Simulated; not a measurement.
## Ge (diamond structure), cut as [110] wire, round, centred on atom, 1.06 nm across, Ge15H12: gap against strain

These are PBE (plane waves to 420 eV, PAW) values and carry that method's errors.

Model cells with vacuum, atoms relaxed in the symmetry of the start, period strained and held; no spin polarisation, no spin-orbit coupling. All 7 runs at hand. Cells whose bonds changed on relaxing and cells without a resolved gap are not counted.

```csv
strain ε (%),Kohn-Sham gap (eV),fit,residual
-5.0,1.592,1.603,-0.011
-3.0,1.654,1.635,0.019
0.0,1.613,1.612,0.001
1.5,1.562,1.569,-0.007
3.0,1.495,1.506,-0.011
5.0,1.397,1.388,0.009
```

Least squares on these 6 rows with a + b·ε + c·ε² gives a = 1.612, b = -0.02151, c = -0.004650; the standard error (residuals over rows less coefficients) is 0.0158 eV. It is the least of the forms tried; the others: a + b·ε, 0.0582 eV.

Q: One run of the series is withheld: strain ε (%) -1.5. What does the fit predict for it, and what does the run give?

A: The fit gives 1.634 eV; the run gives 1.641 eV. The fit is low by 0.007 eV, within twice its standard error.
